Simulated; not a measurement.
**RbTe3Br (built on the sites of a database entry of RbIO3): following an unstable mode**

Aim: this structure of RbTe3Br (built on the sites of a database entry of RbIO3) is to be tested for unstable modes, and one is followed downhill.

Main program and level: unnamed code; DFT PBEsol, scalar-relativistic, plane waves, PAW.

The structure was built from a prototype and need not be the compound's stable phase.

## Step 1: Starting point

It takes space group Pm-3m (No. 221, cubic). The conventional cell has a = 5.661 Å, b = 5.661 Å, c = 5.661 Å, α = 90.00°, β = 90.00°, γ = 90.00°. Rb has 12 Te at 4.00 Å nearest. Nearest to Br lie 6 Te at 2.83 Å. Te has 2 Br at 2.83 Å and 4 Rb at 4.00 Å nearest. Farther neighbours and most contacts between anions are not listed.

## Step 2: Response at finite wavevector

The cell comes from relaxations at this level that are not shown. Stability and thermal properties need the whole zone. Linear response on a 2×2×2 q mesh gives force constants as far as a supercell of that size would.

The input, input.yaml:

```yaml
crystal:
  lattice:
    - [5.6606318166, 0.0, 0.0]
    - [0.0, 5.6606318166, 0.0]
    - [0.0, 0.0, 5.6606318166]
  atoms:
    - { symbol: Rb, position: [0.0, 0.0, 0.0] }
    - { symbol: Br, position: [0.5, 0.5, 0.5] }
    - { symbol: Te, position: [0.5, 0.5, 0.0] }
    - { symbol: Te, position: [0.0, 0.5, 0.5] }
    - { symbol: Te, position: [0.5, 0.0, 0.5] }
kpoints:
  mp_grid: { grid: [6, 6, 6] }
hamiltonian:
  xc: pbesol
scf:
  occupations: { method: methfessel_paxton, width: 0.2 }
output:
  eigenvalues: true
phonons:
  method: dfpt
  qmesh: [2, 2, 2]
  temperatures: { t_max: 1000, t_step: 50 }
  qpath:
    path:
      - [[0.0, 0.0, 0.0], [0.0, 0.5, 0.0], [0.5, 0.5, 0.0], [0.0, 0.0, 0.0], [0.5, 0.5, 0.5], [0.0, 0.5, 0.0]]
      - [[0.5, 0.5, 0.5], [0.5, 0.5, 0.0]]
    npoints: 10
```

Run with:

```console
$ dft run input.yaml --threads 8 --pin off --max-ram 14336MiB --backend cpu --events-out ev --progress --plain --runs-dir out
```

Numbers of over 12 decimals in the logs are rounded to 6 here.

Log:

```text
Engine: dft, aarch64-unknown-linux-gnu
Pseudopotentials: kind: paw
Pseudopotential: Rb, paw, valence charge 9, recommended cutoff 420 eV (normal), Rb.paw
Pseudopotential: Br, paw, valence charge 7, recommended cutoff 420 eV (normal), Br.paw
Pseudopotential: Te, paw, valence charge 16, recommended cutoff 420 eV (normal), Te.paw
Functional definition: PBEsol
  exchange = pbesol_x
  correlation = pbesol_c
Crystal: 5 atoms, lattice volume = 181.382 Å³
Basis set: ecut = 420 eV, 3575 PW (Γ), exchange–correlation on 80×80×80 points (8 copies of the dense FFT grid, shifted against one another)
Bands: 39, of which v1, the nominal top of the filled ones, is band 32 counted from 1 (31 counted from 0)
Symmetry: 48 space group operations
k-points: 20 of 216
Non-local potential: Rb, projectors of the file, l = 0: 3, l = 1: 2, l = 2: 2
Non-local potential: Br, projectors of the file, l = 0: 2, l = 1: 2, l = 2: 2
Non-local potential: Te, projectors of the file, l = 0: 2, l = 1: 2, l = 2: 2, l = 3: 2
PAW form: soft (Blöchl's): semilocal exchange-correlation on the pseudo side does not see the compensation charge
PAW frozen core: Rb, regenerated for the run's functional, and the local potential with it (the file was generated under x = pbe(κ = 0.804, μ = 0.219515), c = pbe(β = 0.066725))
PAW frozen core: Br, regenerated for the run's functional, and the local potential with it (the file was generated under x = pbe(κ = 0.804, μ = 0.219515), c = pbe(β = 0.066725))
PAW frozen core: Te, regenerated for the run's functional, and the local potential with it (the file was generated under x = pbe(κ = 0.804, μ = 0.219515), c = pbe(β = 0.066725))
PAW one-centre angular grid: Rb, 110 points (default); XC on 64 Gauss nodes
PAW one-centre angular grid: Br, 110 points (default); XC on 64 Gauss nodes
PAW one-centre angular grid: Te, 590 points (default); XC on 64 Gauss nodes
Initial density: superposition of atomic densities (neutral atoms: chi_scale 0, normalization atom), corrected by the library's trained network
Initial wavefunctions: pseudopotential atomic-orbital guess
Functional: x = pbesol(κ = 0.804, μ = 0.123457), c = pbesol(β = 0.046)
SCF iter   1: F=—  HF=-26657.359437 eV  |F-HF|=—  |Δ(HF+E_count)|=         —  Δρ=4.15e-3  dr2=6.80e-2  ethr=1.77e-3  ⟨swp⟩=8.9  Hψ=3628  notcnv=0
preconditioner: auto → LDOS  [metal: Δε(μ)=0.054 eV  Ē_g=9.168 eV  σ=0.200 eV  W_gap=0.22  n_scr=32 (ndim 8)  ℏωp=15.1 eV  f_vac=0.030  D(μ)=6.57/eV (n_scr^D=56)  β→1.0]
SCF iter   2: F=—  HF=-26657.345357 eV  |F-HF|=—  |Δ(HF+E_count)|=   1.41e-2  S|Δr|=    0.00e0  Δρ=2.09e-3  dr2=1.30e-2  ethr=1.06e-4  ⟨swp⟩=2.0  Hψ=1151  notcnv=0
SCF iter   3: F=—  HF=-26657.344082 eV  |F-HF|=—  |Δ(HF+E_count)|=   1.27e-3  S|Δr|=    0.00e0  Δρ=1.20e-3  dr2=6.11e-3  ethr=2.03e-5  ⟨swp⟩=2.0  Hψ=915  notcnv=0
SCF iter   4: F=—  HF=-26657.342568 eV  |F-HF|=—  |Δ(HF+E_count)|=   1.51e-3  S|Δr|=    0.00e0  Δρ=4.91e-4  dr2=8.38e-4  ethr=9.55e-6  ⟨swp⟩=2.0  Hψ=1094  notcnv=0
SCF iter   5: F=—  HF=-26657.342354 eV  |F-HF|=—  |Δ(HF+E_count)|=   2.14e-4  S|Δr|=    0.00e0  Δρ=1.14e-4  dr2=3.29e-5  ethr=1.31e-6  ⟨swp⟩=2.4  Hψ=1236  notcnv=0
SCF iter   6: F=—  HF=-26657.342357 eV  |F-HF|=—  |Δ(HF+E_count)|=   3.57e-6  S|Δr|=    0.00e0  Δρ=2.92e-5  dr2=2.40e-6  ethr=5.14e-8  ⟨swp⟩=2.3  Hψ=1416  notcnv=0
SCF iter   7: F=—  HF=-26657.342356 eV  |F-HF|=—  |Δ(HF+E_count)|=   1.49e-6  S|Δr|=    0.00e0  Δρ=8.89e-6  dr2=1.32e-7  ethr=3.75e-9  ⟨swp⟩=3.0  Hψ=1552  notcnv=0
SCF iter   8: F=—  HF=-26657.342356 eV  |F-HF|=—  |Δ(HF+E_count)|=   2.19e-8  S|Δr|=    0.00e0  Δρ=2.62e-6  dr2=1.13e-8  ethr=2.07e-10  ⟨swp⟩=2.0  Hψ=1397  notcnv=0
SCF iter   9: F=—  HF=-26657.342356 eV  |F-HF|=—  |Δ(HF+E_count)|=   2.85e-9  S|Δr|=    0.00e0  Δρ=4.87e-7  dr2=2.21e-10  ethr=1.76e-11  ⟨swp⟩=2.0  Hψ=1400  notcnv=0
SCF iter  10: F=-26657.342356 eV  HF=-26657.342356 eV  |F-HF|=1.82e-11  |Δ(HF+E_count)|=  3.20e-10  S|Δr|=    0.00e0  Δρ=8.09e-8  dr2=6.30e-12  ethr=1.00e-12  ⟨swp⟩=11.6  Hψ=4935  notcnv=0
SCF 1 converged in 10 iterations: F = -26657.342356 eV  dr2 = 6.30e-12
  greatest PAW one-centre occupation: 0.999 electrons in one spin orbital (limit 2), on the Te atom at site 2 (counted from 0), in its partial waves of l = 2
Initial density: read from a saved state, or passed on in memory by an earlier SCF of this step, an earlier step, the calling program or the single point that the run made first
iter 1 solved again at ethr=5.65e-7 eV; its pass at ethr=3.10e-3 eV (dr2=3.61e-4 eV) is discarded
SCF iter   1: F=—  HF=-26657.342352 eV  |F-HF|=—  |Δ(HF+E_count)|=         —  Δρ=1.96e-6  dr2=3.02e-9  ethr=5.65e-7  ⟨swp⟩=3.5  Hψ=5630  notcnv=0
eigensolver tolerance schedule: the retry pair's looser diagonalisation over-reported the residual by 119763.79 of it (diagonalisation noise at an unbounded share of the residual, at the tolerance the schedule requests for it); recorded, not acted on — ethr = c·dr2/N_el stays at c = 1.0e-1
preconditioner: auto → LDOS  [metal: Δε(μ)=0.056 eV  Ē_g=9.144 eV  σ=0.200 eV  W_gap=0.24  n_scr=32 (ndim 8)  ℏωp=15.1 eV  f_vac=0.018  D(μ)=5.79/eV (n_scr^D=32)  β→1.0]
SCF iter   2: F=—  HF=-26657.342356 eV  |F-HF|=—  |Δ(HF+E_count)|=   4.14e-6  S|Δr|=    0.00e0  Δρ=2.62e-6  dr2=6.13e-9  ethr=4.71e-12  ⟨swp⟩=5.0  Hψ=2836  notcnv=0
SCF iter   3: F=—  HF=-26657.342356 eV  |F-HF|=—  |Δ(HF+E_count)|=   5.58e-9  S|Δr|=    0.00e0  Δρ=1.12e-6  dr2=9.12e-10  ethr=4.71e-12  ⟨swp⟩=2.0  Hψ=1424  notcnv=0
SCF iter   4: F=—  HF=-26657.342356 eV  |F-HF|=—  |Δ(HF+E_count)|=  4.95e-10  S|Δr|=    0.00e0  Δρ=6.77e-7  dr2=3.45e-10  ethr=1.43e-12  ⟨swp⟩=2.0  Hψ=1226  notcnv=0
SCF iter   5: F=—  HF=-26657.342356 eV  |F-HF|=—  |Δ(HF+E_count)|=  1.96e-10  S|Δr|=    0.00e0  Δρ=3.88e-7  dr2=1.20e-10  ethr=1.00e-12  ⟨swp⟩=2.0  Hψ=1114  notcnv=0
SCF iter   6: F=—  HF=-26657.342356 eV  |F-HF|=—  |Δ(HF+E_count)|=  4.37e-11  S|Δr|=    0.00e0  Δρ=3.03e-7  dr2=7.33e-11  ethr=1.00e-12  ⟨swp⟩=1.0  Hψ=780  notcnv=0
SCF iter   7: F=—  HF=-26657.342356 eV  |F-HF|=—  |Δ(HF+E_count)|=  1.82e-11  S|Δr|=    0.00e0  Δρ=2.09e-7  dr2=3.55e-11  ethr=1.00e-12  ⟨swp⟩=1.0  Hψ=780  notcnv=0
SCF iter   8: F=—  HF=-26657.342356 eV  |F-HF|=—  |Δ(HF+E_count)|=  1.82e-11  S|Δr|=    0.00e0  Δρ=1.68e-7  dr2=2.29e-11  ethr=1.00e-12  ⟨swp⟩=1.0  Hψ=780  notcnv=0
SCF iter   9: F=-26657.342356 eV  HF=-26657.342356 eV  |F-HF|=1.46e-11  |Δ(HF+E_count)|=  7.28e-12  S|Δr|=    0.00e0  Δρ=3.42e-8  dr2=1.05e-12  ethr=1.00e-12  ⟨swp⟩=2.3  Hψ=1931  notcnv=0
SCF 2 converged in 9 iterations: F = -26657.342356 eV  dr2 = 1.05e-12
  greatest PAW one-centre occupation: 0.999 electrons in one spin orbital (limit 2), on the Te atom at site 3 (counted from 0), in its partial waves of l = 2
phonons: the bands overlap, so this run is a metal and interpolates without the dipole-dipole term. If the crystal is really an insulator or semiconductor, its LO-TO splitting is missing
NSCF: frozen V_eff on 20 k-points
NSCF: frozen V_eff on 64 k-points
DFPT response loops at q = (0, 0, 0) (fractional): preconditioner auto → Kerker (q_TF=auto, 2.293 Å⁻¹) (partly filled bands, converged f_vac=0.018); β = 1.00, the filter's whole step (`scf.mixing.beta` (0.50) is not read by the response loops under this deck's `scf.mixing.preconditioner`; to damp them name `kerker` or `kerker_dos`, under which they read `scf.mixing.beta`, and type it under 1.00, their step now; both keys bind the ground state too); Broyden in place of MSR1
NSCF: frozen V_eff on 128 k-points
DFPT response loops at q = (0, 0, -0.5) (fractional): mixed as the last ones told, above
NSCF: frozen V_eff on 128 k-points
DFPT response loops at q = (0, -0.5, -0.5) (fractional): mixed as the last ones told, above
NSCF: frozen V_eff on 128 k-points
DFPT response loops at q = (-0.5, -0.5, -0.5) (fractional): mixed as the last ones told, above
SCF converged after 10 iterations
Stability not checked: this state was not tested for a lower state beside it, because cold or Methfessel-Paxton smearing, or corrected tetrahedra, fill the levels in a way that the test cannot read (fill_not_monotonic; see scf.lower_state_search)
Free energy (F): -26657.342356 eV
Harris-Foulkes:  -26657.342356 eV  (|F-HF|=1.82e-11)
Internal energy: -26657.350432 eV  (E = F + TS)
E sigma→0 (E₀):  -26657.344375 eV
Entropy (-TS):   0.008077 eV (1.615 meV/atom)
Fermi energy:    5.836789 eV
--- Per-component energies (eV) ---
  E_band       = -969.832308
  E_kinetic    = 866.105918
  E_local      = -5247.159857  (includes V_loc(G=0)·N_el)
  E_nonlocal   = -678.289335
  E_hartree    = 2914.553382
  E_xc         = -758.211906
  E_vxc        = -549.255826  (∫ρ·V_xc dr)
  E_paw        = -18526.281216  (= ΣΔE_a)
  E_vpaw       = -1190.339371  (= ΣTr[D̂ρ^β])
  E_aug_tail   = -0.000562  (compensation charges beyond the density's cutoff)
  E_ewald      = -5229.407244
  E_core_change = 1.340387  (= ΣΔE_core)
  E_smearing   = 0.008077  (= −TS)
  E_closure    = -0.000000  (closes the sum)
  Σ components = -26657.342356   (vs F -26657.342356, Δ=0.00e0)
--- Band table (eV; the first three rows and the last of 20) ---
  k-point 0: bands = [... 28 lower, 5.1672, 5.3765, 5.3765, 5.3765, 8.7941, 8.7941, 8.7941, 9.2343, ... 3 higher]
  k-point 1: bands = [... 28 lower, 5.0642, 5.2410, 5.2756, 5.2756, 7.7805, 8.7746, 8.7746, 9.6534, ... 3 higher]
  k-point 2: bands = [... 28 lower, 4.7918, 5.0044, 5.1909, 5.1909, 5.9004, 8.7642, 8.7642, 10.1429, ... 3 higher]
  k-point 19: bands = [... 28 lower, 3.3417, 4.3939, 4.9115, 4.9115, 6.6251, 6.6251, 6.6251, 9.2577, ... 3 higher]
--- Phonons (Γ-DFPT): 4 representative perturbations + reference (Σ response iterations 12) ---
  ASR residual: 8.562e-5 → 0.000e0 eV/Å²; symmetrization residual: 2.164e-5 eV/Å²
  ASR residual per site (eV/Å²): 5.70e-5 4.67e-5 8.56e-5 8.56e-5 8.56e-5
  Γ frequencies (cm⁻¹): -81.50 -81.50 -81.50 -28.06 -28.06 -28.06 0.00 0.00 0.00 55.03 55.03 55.03 140.97 140.97 140.97
--- Phonons (arbitrary-q DFPT): 4 irreducible q on the 2×2×2 mesh ---
  q = [0.0000, 0.0000, 0.0000] (star 1, of the zone-centre solve; hermiticity 8.23e-6, symmetrization 5.02e-11): -81.50 -81.50 -81.50 -28.06 -28.06 -28.06 -0.00 -0.00 -0.00 55.03 55.03 55.03 140.97 140.97 140.97
  q = [0.0000, 0.0000, -0.5000] (star 3, 9 solved perturbations in 504 linear systems a pass and spin channel, the states on 64 of 216 k-point pairs; hermiticity 1.18e-5, symmetrization 1.20e-11): -88.40 -77.53 -77.53 -74.28 -74.28 -64.15 -8.53 -8.53 50.72 50.72 53.19 90.33 97.23 133.51 133.51
  q = [0.0000, -0.5000, -0.5000] (star 3, 9 solved perturbations in 504 linear systems a pass and spin channel, the states on 64 of 216 k-point pairs; hermiticity 1.36e-5, symmetrization 2.54e-11): -105.79 -81.67 -81.67 -73.45 -73.45 -72.23 -32.04 48.02 48.03 48.03 72.96 72.96 104.94 105.15 126.76
  q = [-0.5000, -0.5000, -0.5000] (star 1, 4 solved perturbations in 184 linear systems a pass and spin channel, the states on 64 of 216 k-point pairs; hermiticity 2.14e-6, symmetrization 2.58e-11): -106.45 -106.45 -106.45 -31.06 -31.06 -31.06 28.98 28.98 28.98 51.20 51.20 51.20 111.77 111.77 116.94
  sum rule: each row above includes the acoustic sum rule's correction from the zone centre's row sums; it moved no ω² by more than (0.43 cm⁻¹)²
  mesh force constants: q→R imaginary residual 2.54e-18; ASR residual 8.562e-5 → 0.000e0 eV/Å²; symmetrization residual 2.665e-15 eV/Å²
  interpolated dispersion: 62 rows × 15 modes
  density of states and harmonic sums: on the 12×12×12 q-mesh, interpolated from the force constants of a 2×2×2 supercell (no non-analytic term)
  largest difference from the sums on the solved wave vectors: F 1.44e-1 eV, S 1.80e-4 and C_V 3.89e-5 eV/K
  zero-point energy: 0.037841 eV/cell   skipped modes (ω ≤ 0): 598, of them read as no rigid motion or as one in doubt: 595 (7.082e0 modes/cell left out, lowest -106.45 cm⁻¹)   left out of the sums: 4.72e-1 of the cell's modes: C_V's classical limit lies that fraction below 3 k_B per atom; for a crystal, a wire or a layer, F and S can be off by more, and a phonons.interpolated_qmesh denser along its periods is the remedy for the sampling
```

The job ended after 2.4 min (8 threads of Arm Neoverse V2, shared host; peak memory 1.7 GiB; 18 min of CPU time).

Numbers from this step:

```yaml
volume_per_atom: 36.28 Å³
gap_on_the_k_mesh: 0 eV
sum_rule_residual_before_enforcement: 8.56e-5 eV/Å²
lowest_frequency_on_the_path: -106.5 cm⁻¹
point_group: m-3m
highest_frequency_on_the_path_or_at_a_solved_wavevector: 141 cm⁻¹
highest_optical_mode_at_the_zone_centre_no_lo_to_term: 141.0 cm⁻¹
lowest_optical_zone_centre_mode: -81.5 cm⁻¹
lowest_mode_on_the_q_mesh_acoustic_modes_at_gamma_apart: -106.5 cm⁻¹
```

Frequencies (cm⁻¹) solved at each irreducible wavevector; negative means imaginary. Frequencies by wavevector, by row:

| q in reciprocal lattice units | star | mode 1 | mode 2 | mode 3 | mode 4 | mode 13 | mode 14 | mode 15 |
| --- | --- | --- | --- | --- | --- | --- | --- | --- |
| 0 0 0 | 1 | -81.5 | -81.5 | -81.5 | -28.1 | 141 | 141 | 141 |
| 0 0 -0.5 | 3 | -88.4 | -77.5 | -77.5 | -74.3 | 97.2 | 133.5 | 133.5 |
| 0 -0.5 -0.5 | 3 | -105.8 | -81.7 | -81.7 | -73.5 | 104.9 | 105.2 | 126.8 |
| -0.5 -0.5 -0.5 | 1 | -106.5 | -106.5 | -106.5 | -31.1 | 111.8 | 111.8 | 116.9 |

Interpolated from a 2×2×2 q mesh. Phonon branches along the path, in cm⁻¹:

| point | branch 1 | branch 2 | branch 3 | branch 4 | branch 12 | branch 13 | branch 14 | branch 15 |
| --- | --- | --- | --- | --- | --- | --- | --- | --- |
| Γ | -82 | -82 | -82 | -28 | 55 | 141 | 141 | 141 |
| halfway | -84 | -82 | -82 | -51 | 56 | 128 | 137 | 137 |
| X | -88 | -78 | -78 | -74 | 90 | 97 | 134 | 134 |
| halfway | -98 | -80 | -79 | -77 | 82 | 101 | 124 | 130 |
| M | -106 | -82 | -82 | -73 | 73 | 105 | 105 | 127 |
| halfway | -91 | -82 | -80 | -68 | 58 | 125 | 126 | 134 |
| Γ | -82 | -82 | -82 | -28 | 55 | 141 | 141 | 141 |
| halfway | -94 | -87 | -87 | -65 | 53 | 124 | 124 | 124 |
| R | -106 | -106 | -106 | -31 | 51 | 112 | 112 | 117 |
| halfway | -100 | -96 | -89 | -67 | 72 | 105 | 122 | 123 |
| X | -88 | -78 | -78 | -74 | 90 | 97 | 134 | 134 |
| jump to R | -106 | -106 | -106 | -31 | 51 | 112 | 112 | 117 |
| halfway | -106 | -98 | -98 | -55 | 60 | 108 | 110 | 122 |
| M | -106 | -82 | -82 | -73 | 73 | 105 | 105 | 127 |

Symmetry leaves 4 wavevectors to solve. The lowest mode among them, the acoustic zeros apart, lies at q = (-0.5, -0.5, -0.5) and is imaginary, 106.5i cm⁻¹, so the energy falls along it.

## Step 3: The mode frozen in, largest atomic shift 0 Å

The mode followed lies at q = (-0.5, -0.5, -0.5) with frequency 106.5i cm⁻¹ and is 3-fold degenerate, the softest among the wavevectors solved. At small amplitude the distorted cell has space group no. 74 by a symmetry search on the positions. The undistorted cell that holds it gives the zero of energy on the same k mesh.

System of this step: RbTe3Br (built on the sites of a database entry of RbIO3). It takes space group Pm-3m (No. 221, cubic). Conventional cell: a = 5.661 Å, b = 5.661 Å, c = 5.661 Å, α = 90.00°, β = 90.00°, γ = 90.00°. Rb has 12 Te at 4.00 Å nearest. Nearest to Br lie 6 Te at 2.83 Å. Nearest to Te lie 2 Br at 2.83 Å and 4 Rb at 4.00 Å. Farther neighbours and most contacts between anions are not listed.

The input, input.yaml:

```yaml
crystal:
  lattice:
    - [5.6606318166, 5.6606318166, 0.0]
    - [5.6606318166, 0.0, 5.6606318166]
    - [5.6606318166, 0.0, -5.6606318166]
  atoms:
    - { symbol: Rb, position: [0.0, 0.5, 0.5] }
    - { symbol: Rb, position: [0.0, 0.0, 0.0] }
    - { symbol: Br, position: [0.5, 0.25, 0.75] }
    - { symbol: Br, position: [0.5, 0.75, 0.25] }
    - { symbol: Te, position: [0.5, 0.0, 1.0] }
    - { symbol: Te, position: [0.5, 0.5, 0.5] }
    - { symbol: Te, position: [0.5, 0.0, 0.5] }
    - { symbol: Te, position: [0.5, 0.5, 0.0] }
    - { symbol: Te, position: [0.0, 0.0, 0.5] }
    - { symbol: Te, position: [0.0, 0.5, 0.0] }
kpoints:
  mp_grid: { grid: [6, 6, 6] }
hamiltonian:
  xc: pbesol
scf:
  occupations: { method: methfessel_paxton, width: 0.2 }
output:
  forces: true
  stress: true
  eigenvalues: true
```

Log:

```text
[...]
Crystal: 10 atoms, lattice volume = 362.764 Å³
Basis set: ecut = 420 eV, 7119 PW (Γ), exchange–correlation on 108×108×108 points (8 copies of the dense FFT grid, shifted against one another)
Bands: 77, of which v1, the nominal top of the filled ones, is band 64 counted from 1 (63 counted from 0)
Symmetry: 96 space group operations
[...]
k-points: 16 of 216
[...]
k-point 0: bands = [... 60 lower, 5.1712, 5.3712, 5.3712, 5.3712, 6.6180, 6.6180, 6.6181, 8.8753, ... 9 higher]
  k-point 1: bands = [... 60 lower, 5.2916, 5.3467, 5.3467, 5.4371, 6.4547, 6.4547, 6.5084, 8.5398, ... 9 higher]
  k-point 2: bands = [... 60 lower, 5.6263, 5.7957, 6.0590, 6.0590, 6.1575, 6.1575, 6.2357, 7.7706, ... 9 higher]
  k-point 15: bands = [... 60 lower, 4.8952, 4.9964, 5.0012, 5.1063, 5.6110, 6.0144, 6.3106, 7.8641, ... 9 higher]
[key lines of the parts left out:]
SCF converged after 7 iterations
Free energy (F): -53314.990852 eV
Fermi energy:    5.889168 eV
P = ⅓ Tr σ = -0.0494 GPa (-0.494 kbar)
```

Wall time 3.8 s (8 threads); peak memory 1.6 GiB; 28 s of CPU time.

This step gave:

| Property | Result |
| --- | --- |
| pressure | -0.04935 GPa |
| energy from the undistorted cell | 0 meV/atom |

The run ends at a pressure of -0.05 GPa.

## Step 4: The mode frozen in, largest atomic shift 0.6 Å

The atoms are moved along the unstable eigenvector, the largest shift by 0.6 Å, with the cell fixed.

The input, input.yaml:

```yaml
crystal:
  lattice:
    - [5.6606318166, 5.6606318166, 0.0]
    - [5.6606318166, 0.0, 5.6606318166]
    - [5.6606318166, 0.0, -5.6606318166]
  atoms:
    - { symbol: Rb, position: [0.0014116194, 0.4985883806, 0.5] }
    - { symbol: Rb, position: [-0.0014116194, 0.0014116194, 0.0] }
    - { symbol: Br, position: [0.5, 0.25, 0.75] }
    - { symbol: Br, position: [0.5, 0.75, 0.25] }
    - { symbol: Te, position: [0.5, -0.0374749747, 0.9625250253] }
    - { symbol: Te, position: [0.5, 0.5374749747, 0.5374749747] }
    - { symbol: Te, position: [0.5749499495, -0.0749499495, 0.5] }
    - { symbol: Te, position: [0.4250500505, 0.5749499495, 0.0] }
    - { symbol: Te, position: [0.0, -0.0374749747, 0.4625250253] }
    - { symbol: Te, position: [0.0, 0.5374749747, 0.0374749747] }
kpoints:
  mp_grid: { grid: [6, 6, 6] }
hamiltonian:
  xc: pbesol
scf:
  occupations: { method: methfessel_paxton, width: 0.2 }
output:
  forces: true
  stress: true
  eigenvalues: true
```

Log:

```text
[...]
Crystal: 10 atoms, lattice volume = 362.764 Å³
Basis set: ecut = 420 eV, 7119 PW (Γ), exchange–correlation on 108×108×108 points (8 copies of the dense FFT grid, shifted against one another)
Bands: 77, of which v1, the nominal top of the filled ones, is band 64 counted from 1 (63 counted from 0)
Symmetry: 8 space group operations
[...]
k-points: 46 of 216
[...]
k-point 0: bands = [... 60 lower, 5.4487, 5.5312, 5.7401, 5.8382, 6.4488, 6.6018, 7.0839, 8.4771, ... 9 higher]
  k-point 1: bands = [... 60 lower, 5.2860, 5.5655, 5.6459, 6.3291, 6.4290, 6.5319, 6.9503, 8.2405, ... 9 higher]
  k-point 2: bands = [... 60 lower, 5.4102, 5.6336, 6.0176, 6.2995, 6.6042, 6.6360, 7.1341, 7.5079, ... 9 higher]
  k-point 45: bands = [... 60 lower, 5.4356, 5.6206, 6.0260, 6.1042, 6.1864, 6.4772, 6.5824, 7.8784, ... 9 higher]
[key lines of the parts left out:]
SCF converged after 7 iterations
Free energy (F): -53315.871567 eV
Fermi energy:    6.293172 eV
P = ⅓ Tr σ = 1.1189 GPa (11.189 kbar)
```

Wall time 11 s (8 threads); peak memory 1.9 GiB.

This step gave:

```yaml
pressure: 1.119 GPa
energy_from_the_undistorted_cell: -88.01 meV/atom
```

The energy, extrapolated to zero smearing, is -88.01 meV/atom against the undistorted cell.

The run ends at a pressure of 1.12 GPa, with forces up to 0.55 eV/Å.

[end of part 1 of 3]

[Logs are printed without paths, hosts, clocks, repeated set-up lines and the standing remarks that a program may print on its own settings, such as how far it seeks lower states.]

[Hosts, paths, dates, database ids (printed as entryN), source tags and the programs' standing remarks are cut or masked in the printed files.]
